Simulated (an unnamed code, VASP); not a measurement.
# Cross-check of ZnSiMo (ZnSiMo in the AlB2 type) between VASP and the unnamed code, part 2 of 2

Wanted: the spread between two codes on one cell, functional and k mesh. The cell is generated by rule, not measured, and may not be a known phase. The cell is taken from a series of runs on this material, whose earlier steps may have relaxed, scaled, displaced or heated it; both programs get it as it stands.

VASP 6.6.1 and the unnamed code.

So far: The starting structure; VASP: relaxation of cell and atoms, PBE.

The structure was built from a prototype and need not be the compound's stable phase.

## Step 3: unnamed code: relaxation of cell and atoms, PBE

Level of this step: the unnamed code beside VASP: Kohn-Sham DFT, plane waves, PBE (unnamed code).

The unnamed code runs on its PAW soft_1 files.

The same cell, functional, mesh and smearing now go to the unnamed code, which takes its cutoff from its data sets.

File input.yaml:

```yaml
crystal:
  lattice:
    - [4.2856403196, 0.0, 0.0]
    - [-2.1428201598, 3.7114733882, 0.0]
    - [0.0, 0.0, 2.6424993184]
  atoms:
    - { symbol: Mo, position: [0.0, 0.0, 0.0] }
    - { symbol: Si, position: [0.3333333333, 0.6666666667, 0.5] }
    - { symbol: Zn, position: [0.6666666667, 0.3333333333, 0.5] }
kpoints:
  mp_grid: { grid: [9, 9, 12] }
hamiltonian:
  xc: pbe
  pseudopotentials: { kind: paw, paw: { folder: soft_1 } }
scf:
  occupations: { method: gaussian, width: 0.1 }
output:
  forces: true
  stress: true
  eigenvalues: true
relax:
  adjacent_minimum: "off"
  f_tol: 0.005
  max_steps: 80
  cell: { stress_tol: 0.05 }
```

Command:

```bash
dft run input.yaml --threads 4 --pin off --max-ram 12288MiB --backend cpu --events-out ev --progress --plain --runs-dir out
```

Numbers of over 12 decimals in the logs are rounded to 6 here.

Output:

```text
Engine: dft, aarch64-unknown-linux-gnu
Pseudopotentials: kind: paw
Pseudopotential: Mo, paw, valence charge 14, recommended cutoff 420 eV (normal), soft_1/Mo.paw
Pseudopotential: Si, paw, valence charge 4, recommended cutoff 420 eV (normal), soft_1/Si.paw
Pseudopotential: Zn, paw, valence charge 12, recommended cutoff 420 eV (normal), soft_1/Zn.paw
Functional definition: PBE
  parameter kappa = 0.804
  parameter beta = 0.066725
  exchange = pbe_x(kappa = kappa, mu = beta*pi^2/3)
  correlation = pbe_c(beta = beta)
Crystal: 3 atoms, lattice volume = 42.032 Å³
Basis set: ecut = 420 eV, 795 PW (Γ), exchange–correlation on 60×60×36 points (8 copies of the dense FFT grid, shifted against one another)
Bands: 19, of which v1, the nominal top of the filled ones, is band 15 counted from 1 (14 counted from 0)
Symmetry: 12 space group operations
Space group: P-6m2 (ITA 187), of the structure as read, at distance tolerance 3.5e-5 Å
k-points: 84 of 972 (time reversal used)
Non-local potential: Mo, projectors of the file, l = 0: 3, l = 1: 2, l = 2: 2, l = 3: 1
Non-local potential: Si, projectors of the file, l = 0: 2, l = 1: 2, l = 2: 1
Non-local potential: Zn, projectors of the file, l = 0: 2, l = 1: 2, l = 2: 3, l = 3: 1
PAW form: soft (Blöchl's): semilocal exchange-correlation on the pseudo side does not see the compensation charge
PAW one-centre angular grid: Mo, 590 points (default); XC on 64 Gauss nodes
PAW one-centre angular grid: Si, 110 points (default); XC on 64 Gauss nodes
PAW one-centre angular grid: Zn, 590 points (default); XC on 64 Gauss nodes
Initial density: superposition of atomic densities (chi_scale 0.1, normalization cell, long waves kept (reshape's long-wave potential 0.00 eV rms))
Initial wavefunctions: pseudopotential atomic-orbital guess
Functional: x = pbe(κ = 0.804, μ = 0.219515), c = pbe(β = 0.066725)
SCF iter   1: F=—  HF=-8912.091978 eV  |F-HF|=—  |Δ(HF+E_count)|=         —  Δρ=9.69e-2  dr2=6.64e0  ethr=3.10e-3  ⟨swp⟩=5.5  Hψ=8369  notcnv=0
preconditioner: auto → none  [metal: Δε(μ)=0.030 eV  Ē_g=8.746 eV  σ=0.100 eV  W_gap=0.17  n_scr=8 (ndim 8)  ℏωp=26.9 eV  f_vac=0.000  D(μ)=1.90/eV (n_scr^D=8)  sad-step TF]
SCF iter   2: F=—  HF=-8911.288364 eV  |F-HF|=—  |Δ(HF+E_count)|=   8.04e-1  Δρ=6.45e-2  dr2=3.05e0  ethr=3.10e-3  ⟨swp⟩=2.7  Hψ=3473  notcnv=0
SCF iter   3: F=—  HF=-8910.744288 eV  |F-HF|=—  |Δ(HF+E_count)|=   5.44e-1  Δρ=2.48e-2  dr2=1.41e-1  ethr=3.10e-3  ⟨swp⟩=2.8  Hψ=3260  notcnv=0
SCF iter   4: F=—  HF=-8910.693956 eV  |F-HF|=—  |Δ(HF+E_count)|=   5.03e-2  Δρ=5.58e-3  dr2=7.02e-3  ethr=4.71e-4  ⟨swp⟩=2.0  Hψ=3472  notcnv=0  defer=2
SCF iter   5: F=—  HF=-8910.692746 eV  |F-HF|=—  |Δ(HF+E_count)|=   1.21e-3  Δρ=1.11e-3  dr2=2.60e-4  ethr=2.34e-5  ⟨swp⟩=2.1  Hψ=2266  notcnv=0  defer=2
SCF iter   6: F=—  HF=-8910.692852 eV  |F-HF|=—  |Δ(HF+E_count)|=   1.07e-4  Δρ=2.18e-4  dr2=1.01e-5  ethr=8.67e-7  ⟨swp⟩=2.8  Hψ=3107  notcnv=0  defer=2
SCF iter   7: F=—  HF=-8910.692829 eV  |F-HF|=—  |Δ(HF+E_count)|=   2.32e-5  Δρ=4.09e-5  dr2=7.44e-7  ethr=3.37e-8  ⟨swp⟩=2.6  Hψ=2849  notcnv=0  defer=2
SCF iter   8: F=-8910.692829 eV  HF=-8910.692829 eV  |F-HF|=9.32e-9  |Δ(HF+E_count)|=   1.33e-7  Δρ=4.18e-6  dr2=1.16e-8  ethr=3.33e-10  ⟨swp⟩=5.8  Hψ=7401  notcnv=0
SCF 1 converged in 8 iterations: F = -8910.692829 eV  dr2 = 1.16e-8
  greatest PAW one-centre occupation: 0.999 electrons in one spin orbital (limit 2), on the Mo atom at site 0 (counted from 0), in its partial waves of l = 0
relax step   1: F+E_penalty+E_count = -8910.69282891 eV  Δ(F+E_penalty+E_count) = +0.000e0 eV  max|allowed force component| = 5.397e-17 eV/Å  Δτ_max = 0.0000 Å  P = +0.121 GPa  Ω = 42.032 Å³  (8 SCF iters, dr2 threshold 1.00e-7 eV, accepted)
[...]
relax step   2: F+E_penalty+E_count = -8910.69283833 eV  Δ(F+E_penalty+E_count) = -9.424e-6 eV  max|allowed force component| = 5.782e-17 eV/Å  Δτ_max = 0.0000 Å  P = -0.061 GPa  Ω = 42.071 Å³  energy of the carried Pulay correction = -1.644e-5 eV  (6 SCF iters, dr2 threshold 1.78e-7 eV, accepted)
[...]
relax step   3: F+E_penalty+E_count = -8910.69284561 eV  Δ(F+E_penalty+E_count) = -7.277e-6 eV  max|allowed force component| = 3.084e-17 eV/Å  Δτ_max = 0.0000 Å  P = -0.022 GPa  Ω = 42.061 Å³  energy of the carried Pulay correction = -1.249e-5 eV  (6 SCF iters, dr2 threshold 1.46e-8 eV, accepted)
[...]
relax step   4: F+E_penalty+E_count = -8910.69285505 eV  Δ(F+E_penalty+E_count) = -9.445e-6 eV  max|allowed force component| = 2.737e-17 eV/Å  Δτ_max = 0.0000 Å  P = -0.022 GPa  Ω = 42.061 Å³  stress off target by 3.40e-2 GPa  SCF on the basis re-selected at this cell (its energy is not comparable with the rows above)  (8 SCF iters)
basis re-selected at this cell: Δ(F+E_penalty+E_count) = -9.445e-6 eV, ΔP = -0.000 GPa vs the last step (what re-selecting the basis moved, of the pressure what is left beyond the Pulay correction that the steps carried, after the strain that the cell walked since its last selection, with what the two solves' SCF thresholds leave and, on support functions, any second-order correction that the steps lacked; it is no m [...]
SCF converged after 8 iterations
Free energy (F): -8910.692855 eV
Harris-Foulkes:  -8910.692855 eV  (|F-HF|=0.00e0)
Internal energy: -8910.683883 eV  (E = F + TS)
E sigma→0 (E₀):  -8910.688369 eV
Entropy (-TS):   -0.008972 eV (-2.991 meV/atom)
Fermi energy:    15.821763 eV
--- Per-component energies (eV) ---
  E_band       = 11.700025
  E_kinetic    = 615.040356
  E_local      = -2832.319779  (includes V_loc(G=0)·N_el)
  E_nonlocal   = 986.907155
  E_hartree    = 1070.749716
  E_xc         = -313.218453
  E_vxc        = -321.504405  (∫ρ·V_xc dr)
  E_paw        = -5619.028200  (= ΣΔE_a)
  E_vpaw       = -577.922570  (= ΣTr[D̂ρ^β])
  E_aug_tail   = -0.000163  (compensation charges beyond the density's cutoff)
  E_ewald      = -2818.814514
  E_smearing   = -0.008972  (= −TS)
  E_closure    = 0.000000  (closes the sum)
  Σ components = -8910.692855   (vs F -8910.692855, Δ=0.00e0)
--- Forces (eV/Å), atoms counted from 1 ---
  atom   1  Mo    -0.00000000     0.00000000     0.00000000
  atom   2  Si     0.00000000     0.00000000    -0.00000000
  atom   3  Zn    -0.00000000    -0.00000000     0.00000000
  max |Σ_I F_I| component: 2.89e-17 eV/Å
--- Stress (GPa, compression-positive) ---
       -0.033972       0.000000       0.000000
        0.000000      -0.033972      -0.000000
        0.000000      -0.000000       0.002817
  P = ⅓ Tr σ = -0.0217 GPa (-0.217 kbar)
--- Band table (eV; the first three rows and the last of 84) ---
  k-point 0: bands = [... 11 lower, 11.1745, 12.0900, 14.1157, 17.0247, 17.0247, 17.6021, 17.6021, 20.2148]
  k-point 1: bands = [... 11 lower, 11.3252, 12.3758, 14.2345, 16.0773, 16.0773, 18.5432, 18.5432, 20.1572]
  k-point 2: bands = [... 11 lower, 11.7549, 13.0995, 14.5937, 14.9583, 14.9583, 19.0037, 19.5482, 19.5482]
  k-point 83: bands = [... 11 lower, 11.1199, 13.3737, 13.7688, 15.8525, 16.3131, 16.8332, 17.2027, 17.8836]
--- Relaxed structure (3 steps of the walk, 3 accepted, 1 SCFs on fresh bases) ---
  F+E_penalty+E_count = -8910.69285505 eV   max|allowed force component| = 2.737e-17 eV/Å   (the final SCF, on the basis selected at the relaxed cell)
  cell:  # Å, volume = 42.0608 Å³
    - [4.285346, 0.0, 0.0]
    - [-2.142673, 3.711218, 0.0]
    - [0.0, 0.0, 2.644695]
  atoms:
    - { symbol: Mo, position: [0, 0, 0.0] }
    - { symbol: Si, position: [0.333333, 0.666667, 0.500000] }
    - { symbol: Zn, position: [0.666667, 0.333333, 0.500000] }
```

It took 8.9 s on 4 threads of Arm Neoverse V2, shared host; peak memory 0.35 GiB.

In the SCF lines HF is the Harris–Foulkes energy and dr2 the Hartree energy of the density residual, in eV; the loop may stop once dr2 is under the threshold and the program's other checks hold. Hψ counts applications of the Hamiltonian.

## Step 4: Comparison

Known differences besides the potentials themselves: the cutoff is 420 eV in the unnamed code and 500 eV in VASP; the unnamed code adds a Pulay correction to the stress that steers its cell, VASP none. Total energies have different zeros and are not compared.

The two programs side by side:

| quantity | unnamed code | VASP | difference |
| --- | --- | --- | --- |
| volume (Å³) | 42.06 | 42.16 | -0.24 % |
| edge a after relaxation, in the typed setting (Å) | 4.285 | 4.290 | -0.10 % |
| edge c after relaxation, in the typed setting (Å) | 2.645 | 2.646 | -0.03 % |

## Step 5: Summary of results

```
difference in volume (relaxation of cell and atoms, PBE) : -0.24 %
```

What this shows: The difference in volume is -0.24 % (relaxation of cell and atoms, PBE), within the 1.2 % picked in this series as the mark of a large difference, as far as the stopping tolerances let one tell. Such differences can come from data sets, numerical settings and the points named under the comparisons, not from the functional's error against experiment.

[Lines on the potential files, build, host, timing and source positions are cut from VASP's logs without a mark.]

[Logs are printed without paths, hosts, clocks, repeated set-up lines and the standing remarks that a program may print on its own settings, such as how far it seeks lower states.]

[Hosts, paths, dates, database ids (printed as entryN), source tags and the programs' standing remarks are cut or masked in the printed files.]

[VASP runs that did not converge can be left out without a line of their own.]
